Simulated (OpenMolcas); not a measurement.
System: an embedded MN4 cluster for M = Fe3+ at the Al site of AlN (Materials Project cell, F-43m), point symmetry -43m, mean M–N distance 1.95 Å from a radius rule, surrounded by ab initio model potentials and point charges, with no relaxation and no compensating defect.

Lowest spin-free states from state-averaged CASSCF(5,5) on the 3d orbitals, ANO-RCC-VDZP, scalar-relativistic DKH2, RICD integrals (OpenMolcas 26.06):

| state | orbital degeneracy | energy (cm⁻¹) |
|---|---|---|
| 6A1 | 1 | 0.0 |
| 4T1(1) | 3 | 28380 |
| 4T2(1) | 3 | 30420 |
| 4E(1) | 2 | 31950 |
| 4A1 | 1 | 31990 |
| 4T2(2) | 3 | 37220 |
| 2T2(1) | 3 | 39980 |
| 4E(2) | 2 | 39990 |
| 4T1(2) | 3 | 40100 |

What ligand-field and repulsion parameters go with these states?


* **B (Racah)**: 1118 cm⁻¹
* **C (Racah)**: 4277 cm⁻¹
* **10Dq**: 6070 cm⁻¹
* **One-electron ligand-field levels**: 0, 0, 6070, 6070, 6070 cm⁻¹

The parameters are least-squares fits to the active-space integrals of the highest spin's orbitals (rms remainder 888 cm⁻¹), not to the state energies.

The minimal active space holds the metal's open shell only. The geometry is a model, so the numbers describe that model and not a measured compound. The host is partly covalent, so formal ionic charges are a crude embedding. CASSCF on this space leaves out dynamic correlation. The host cell is one database entry for this formula and may be an uncommon or hypothetical structure.
